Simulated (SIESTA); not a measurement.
**Worked example: self-consistent single point of YMg3 (P1, 4 atoms in the cell) in SIESTA**

Computed with GGA PBEsol, numerical atomic orbitals DZP, PseudoDojo PBEsol standard norm-conserving potentials (rewritten from UPF to PSML) (SIESTA 5.4.2).

The input file:

```
# files in the folder: Y.psml Mg.psml (PseudoDojo PBEsol standard)
SystemName  YMg3
SystemLabel YMg3

NumberOfAtoms                4
NumberOfSpecies              2
%block ChemicalSpeciesLabel
  1 39 Y
  2 12 Mg
%endblock ChemicalSpeciesLabel
LatticeConstant              1.0 Bohr
%block LatticeVectors
    -3.096070591   10.387333178    5.441315198
     3.096070591  -10.387333178    5.441315198
     3.096070591   10.387333178   -5.441315198
%endblock LatticeVectors
AtomicCoordinatesFormat      Bohr
%block AtomicCoordinatesAndAtomicSpecies
    -0.003671940    0.027796504    7.183809329  1
     3.072679777   -0.004871659    1.749877996  2
     0.103021749   15.416454023    0.222968773  2
    -0.075962092    5.335297877   -0.087719442  2
%endblock AtomicCoordinatesAndAtomicSpecies

XC.functional                GGA
XC.authors                   PBEsol
PAO.BasisSize                DZP
PAO.EnergyShift              0.01 Ry
MeshCutoff                   400 Ry
%block kgrid.MonkhorstPack
    4   0   0  0.0
    0   7   0  0.0
    0   0   6  0.0
%endblock kgrid.MonkhorstPack
OccupationFunction           FD
ElectronicTemperature        580.23 K

MaxSCFIterations             150
SCF.Mixer.Method             Broyden
SCF.Mixer.Weight             0.1
SCF.Mixer.History            8
SCF.DM.Tolerance             1.0E-05
Diag.ParallelOverK           true
WriteForces                  true
Charge.Mulliken              end
```

The program printed (abridged):

```
reinit: Reading from file input.fdf

reinit: System Name: YMg3
reinit: System Label: YMg3

coor:   Atomic-coordinates input format  =     Cartesian coordinates
coor:                                            (in Bohr units)

siesta: Atomic coordinates (Bohr) and species
siesta:     -0.00367   0.02780   7.18381  1        1
siesta:      3.07268  -0.00487   1.74988  2        2
siesta:      0.10302  15.41645   0.22297  2        3
siesta:     -0.07596   5.33530  -0.08772  2        4

siesta: System type = bulk

initatomlists: Number of atoms, orbitals, and projectors:      4    46    42

siesta: ******************** Simulation parameters ****************************
redata: Spin configuration                          = none
redata: Time-Reversal Symmetry                      = T
redata: Number of Atomic Species                    =        2
redata: Mesh Cutoff                                 =   400.0000 Ry
redata: Net charge of the system                    =     0.0000 |e|
redata: Min. number of SCF Iter                     =        0
redata: Max. number of SCF Iter                     =      150
redata: SCF convergence failure will abort job
redata: SCF mix quantity                            = Hamiltonian
redata: Mix DM or H after convergence               =   F
redata: Recompute H after scf cycle                 =   F
redata: Mix DM in first SCF step                    =   T
redata: No kicks to SCF
redata: DM Mixing Weight for Kicks                  =     0.5000
redata: Require Harris convergence for SCF          =   F
redata: Harris energy tolerance for SCF             =     0.000100 eV
redata: Require DM convergence for SCF              =   T
redata: DM tolerance for SCF                        =     0.000010
redata: Require EDM convergence for SCF             =   F
redata: EDM tolerance for SCF                       =     0.001000 eV
redata: Require H convergence for SCF               =   T
   [... lines left out ...]
diag: Parallel distribution                         =     1 x     1
diag: Used triangular part                          = Lower
diag: Absolute tolerance                            =  0.100E-15
diag: Orthogonalization factor                      =  0.100E-05
diag: Memory factor                                 =  1.0000

superc: Internal auxiliary supercell:     5 x     7 x     7  =     245
superc: Number of atoms, orbitals, and projectors:    980  11270  10290

                        Single-point calculation

superc: Internal auxiliary supercell:     5 x     7 x     7  =     245
superc: Number of atoms, orbitals, and projectors:    980  11270  10290

outcell: Unit cell vectors (Ang):
       -1.638370    5.496740    2.879420
        1.638370   -5.496740    2.879420
        1.638370    5.496740   -2.879420

outcell: Cell vector modules (Ang)   :    6.417902    6.417902    6.417902
outcell: Cell angles (23,13,12) (deg):    150.4195     62.1550    126.6852
outcell: Cell volume (Ang**3)        :    103.7247
new_DM -- step:     1
Initializing Density Matrix...

Attempting to read DM from file... Failed...
DM filled with atomic data:

InitMesh: MESH = 108 x 64 x 72 = 497664
InitMesh: Mesh cutoff (required, used) =   400.000   476.366 Ry

stepf: Fermi-Dirac step function
        iscf     Eharris(eV)        E_KS(eV)     FreeEng(eV)     dDmax    Ef(eV) dHmax(eV)
   scf:    1    -5938.229357    -5947.032422    -5947.063667  1.714976 -3.622141  4.440603
   scf:    2    -5947.519484    -5947.301254    -5947.331123  0.058361 -3.576462  3.626919
   scf:    3    -5947.556271    -5947.483412    -5947.511632  0.084473 -3.518018  2.039055
   scf:    4    -5947.588821    -5947.544803    -5947.573940  0.090367 -3.580380  0.232834
   scf:    5    -5947.550761    -5947.550560    -5947.579840  0.019373 -3.602878  0.194646
   scf:    6    -5947.552607    -5947.552078    -5947.581109  0.006149 -3.594999  0.035674
   [... 5 lines left out ...]
   scf:   12    -5947.552518    -5947.552518    -5947.581474  0.000030 -3.598223  0.000820
   scf:   13    -5947.552519    -5947.552518    -5947.581474  0.000024 -3.598258  0.000616
   scf:   14    -5947.552519    -5947.552518    -5947.581474  0.000018 -3.598284  0.000462
   scf:   15    -5947.552519    -5947.552518    -5947.581474  0.000014 -3.598305  0.000344
   scf:   16    -5947.552518    -5947.552518    -5947.581474  0.000008 -3.598320  0.000295
SCF Convergence by DM+H criterion
max |DM_out - DM_in|         :     0.0000083967
max |H_out - H_in|      (eV) :     0.0002946023
SCF cycle converged after 16 iterations

Using DM_out to compute the final energy and forces

siesta: E_KS(eV) =            -5947.5525

siesta: E_KS - E_eggbox =     -5947.5525

siesta: Atomic forces (eV/Ang):
     1    0.007699   -0.224642    0.112425
     2    0.034595    0.070029    0.078388
     3   -0.135386    0.567572   -0.496779
     4    0.096565   -0.407061    0.301945
   Tot    0.003473    0.005898   -0.004021
   Max    0.567572
   Res    0.278217    sqrt( Sum f_i^2 / 3N )
   Max    0.567572    constrained

Stress tensor Voigt[x,y,z,yz,xz,xy] (kbar):        1.60        6.62        6.24       -0.95       -1.80        2.83
(Free)E + p*V (eV/cell)    -5947.8936
Target enthalpy (eV/cell)    -5947.5815

siesta: Program's energy decomposition (eV):
siesta: Ebs     =     -1620.376157
siesta: Eions   =      7625.833408
siesta: Ena     =       774.246266
siesta: Ekin    =      3066.538864
siesta: Enl     =     -1358.563876
siesta: Eso     =         0.000000
siesta: Edftu   =         0.000000
siesta: DEna    =        42.698538
siesta: DUscf   =         1.145649
siesta: DUext   =         0.000000
siesta: Ex      =      -790.761428
siesta: Ec      =       -57.023123
siesta: Exc     =      -847.784551
siesta: Eharris =     -5947.552518
siesta: Etot    =     -5947.552518
siesta: FreeEng =     -5947.581474

siesta: Atomic forces (eV/Ang):
siesta:      1    0.007699   -0.224642    0.112425
siesta:      2    0.034595    0.070029    0.078388
siesta:      3   -0.135386    0.567572   -0.496779
siesta:      4    0.096565   -0.407061    0.301945
siesta: ----------------------------------------
siesta:    Tot    0.003473    0.005898   -0.004021

siesta: Stress tensor (static) (eV/Ang**3):
siesta:     0.000999    0.001769   -0.001125
siesta:     0.001769    0.004131   -0.000591
siesta:    -0.001125   -0.000592    0.003897

siesta: Cell volume =        103.724701 Ang**3

siesta: Pressure (static):
siesta:                Solid            Molecule  Units
siesta:          -0.00003277         -0.00017057  Ry/Bohr**3
siesta:          -0.00300896         -0.01566114  eV/Ang**3
siesta:          -4.82088755        -25.09191097  kBar

mulliken: Atomic and Orbital Populations:

Species: Y
Atom  Qatom  Qorb
               4s      5s      5s      4py     4pz     4px     5py     5pz
               5px     4dxy    4dyz    4dz2    4dxz    4dx2-y2 4dxy    4dyz
               4dz2    4dxz    4dx2-y2
   1 10.790   1.942   0.473   0.132   2.011   2.010   1.940   0.203   0.195
              0.219   0.391   0.238   0.284   0.466   0.365  -0.017  -0.004

             -0.010  -0.032  -0.018

Species: Mg
Atom  Qatom  Qorb
               2s      3s      3s      2py     2pz     2px     3py     3pz
               3px
   2 10.099   1.994   1.119  -0.123   2.014   2.025   2.017   0.299   0.386
              0.367
   3 10.048   1.994   1.191  -0.153   2.019   2.015   2.014   0.341   0.315
              0.312
   4 10.062   1.995   1.221  -0.168   2.019   2.015   2.015   0.346   0.313
              0.306

mulliken: Qtot =       41.000

Mulliken Atomic Populations:
Atom #   charge [q] valence [e]  Species
     1     0.209953   10.790047  Y
     2    -0.099373   10.099373  Mg
     3    -0.048333   10.048333  Mg
     4    -0.062247   10.062247  Mg
 Total     0.000000
```

The run converged in 16 iterations.

The starting cell comes from a database of computed structures (which also holds hypothetical and non-ambient phases and stackings), without a prior relaxation at this level. Its atoms were displaced at random from the sites of space group no. 44. Values carry the incompleteness of an atom-centred basis.

Cost on one core of a shared machine: roughly 2 min.
